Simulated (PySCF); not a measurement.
Positional isomers: styrene silyl+vinyl. Isolated molecules, 0 K electronic values unless said otherwise. One relaxed conformer stands for each flexible species; it need not be the lowest. Strings in code marks are SMILES.

All values below come from B3LYP-D3(BJ)/def2-TZVP // B3LYP-D3(BJ)/def2-SVP (PySCF 2.14.0). B3LYP has the VWN-RPA correlation part, as in Gaussian. Excitations are Tamm–Dancoff values on a coarser integration grid. The basis has no diffuse functions, so Rydberg states are missing or too high.

A: `c1(/C=C\C=C)ccc([SiH3])cc1` (C–C–C–C torsion 175°, C–C–C–C torsion 148°)
B: `C=CC(=C)c1cccc([SiH3])c1` (C–C–C–C torsion 171°, C–C–C–C torsion 126°)
C: `C(=C)/C=C(/c1ccccc1)[SiH3]` (C–C–C–C torsion -178°, Si–C–C–C torsion -142°)
D: `C=C/C=C/c1cccc([SiH3])c1` (C–C–C–C torsion -180°, C–C–C–C torsion 1°)
E: `C(/[SiH3])=C(\c1ccccc1)C=C` (C–C–C–C torsion -167°, C–C–C–C torsion -127°)
F: `C=C/C(=C/[SiH3])c1ccccc1` (C–C–C–C torsion -174°, C–C–C–C torsion -118°)

Question: Which member has the highest T1 excitation (TDA)?

Answer: B (3.08 eV); next is F (2.96 eV).
